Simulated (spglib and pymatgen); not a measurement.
Space group P4/nmm, origin choice 1 (No. 129); a = 4.0363 Å, b = 4.0363 Å, c = 9.0328 Å, α = 90.00°, β = 90.00°, γ = 90.00°

```tsv
atom	site	symmetry	x	y	z
Nd	2c	4mm	0.5000	0.0000	0.1307
Zn	2b	-4m2	0.5000	0.5000	0.5000
As	2c	4mm	0.0000	0.5000	0.3269
O	2a	-4m2	0.0000	0.0000	0.0000
```

Question: Which reflections appear in the electron diffraction pattern down [011]?

Answer: one of each Friedel pair, out to 0.92 1/Å (kinematic intensities, thin crystal, no double diffraction; above 0.5 % of the strongest):

```
hkl     g (1/Å)  d (Å)  I (%)
------  -------  -----  -----
0 1 -1    0.271  3.685    2.3
1 1 -1    0.367  2.721     15
1 -1 1    0.367  2.721     15
200       0.495  2.018    100
0 2 -2    0.543  1.843    1.8
2 1 -1    0.565  1.770    0.7
2 -1 1    0.565  1.770    0.7
1 2 -2    0.597  1.676     29
1 -2 2    0.597  1.676     29
2 2 -2    0.735  1.361    1.1
2 -2 2    0.735  1.361    1.1
3 1 -1    0.791  1.264    3.9
3 -1 1    0.791  1.264    3.9
0 3 -3    0.814  1.228    3.3
3 2 -2    0.920  1.087     11
3 -2 2    0.920  1.087     11
```

Coordinates from mp-7061 of the Materials Project (computed, not measured). (spglib and pymatgen; tolerance 0.01 Å.)
